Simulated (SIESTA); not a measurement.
**A short convergence ladder for Se (C2, 3 atoms in the cell)**

```yaml
crystal:
  lattice:
    - [2.19156, -3.79589, 0.00000]
    - [2.19156, 3.79589, 0.00000]
    - [0.00000, 0.00000, 4.96485]
  atoms:
    - { symbol: Se, position: [0.00000, 0.22500, 0.66667] }
    - { symbol: Se, position: [0.78641, 0.78641, 0.00000] }
    - { symbol: Se, position: [0.22500, 0.00000, 0.33333] }
```

Base method: LDA PW92, numerical atomic orbitals TZP, PseudoDojo LDA standard norm-conserving potentials (rewritten from UPF to PSML) in SIESTA 5.4.2.

Base settings: XC.functional = LDA; XC.authors = PW92; potentials = PseudoDojo LDA standard; PAO.BasisSize = TZP; PAO.EnergyShift = 0.01 Ry; MeshCutoff = 300 Ry; kgrid.MonkhorstPack = 3 3 2; OccupationFunction = FD; ElectronicTemperature = 10 meV; MaxSCFIterations = 150.

**The width of Fermi-Dirac smearing**

The mesh stays at the base's, so the ladder's end is converged at best in this setting alone.

```tsv
ElectronicTemperature	free energy less the last step's (meV/atom)	pressure (GPa)	largest difference of a force vector from the last step's (eV/Å)
1000 meV	-678.33	10.23	1.172
500 meV	-104.43	5.76	0.204
200 meV	-4.85	4.65	0.012
100 meV	-0.20	4.57	0.001
20 meV	0.00	4.56	0.000
```

Widest ElectronicTemperature that holds the pressure within 0.2 GPa of the last step, with all finer ones: 200 meV; the step before is off by 1.2 GPa.

Widest ElectronicTemperature that holds the forces within 0.02 eV/Å of the last step, with all finer ones: 200 meV; the step before is off by 0.20 eV/Å.

Widest ElectronicTemperature that holds the free energy within 1 meV/atom of the last step, with all finer ones: 100 meV; the step before is off by 4.9 meV/atom.

On the base run: the starting cell has typed, rounded lattice constants, without a prior relaxation at this level. Its lattice was rescaled by up to half a per cent. One atom was moved a little off its site on purpose. Values carry the incompleteness of an atom-centred basis. In the base run, with a pressure of about 5 GPa the cell is away from its equilibrium volume at this level. In the base run, forces exceed 1 eV/Å.
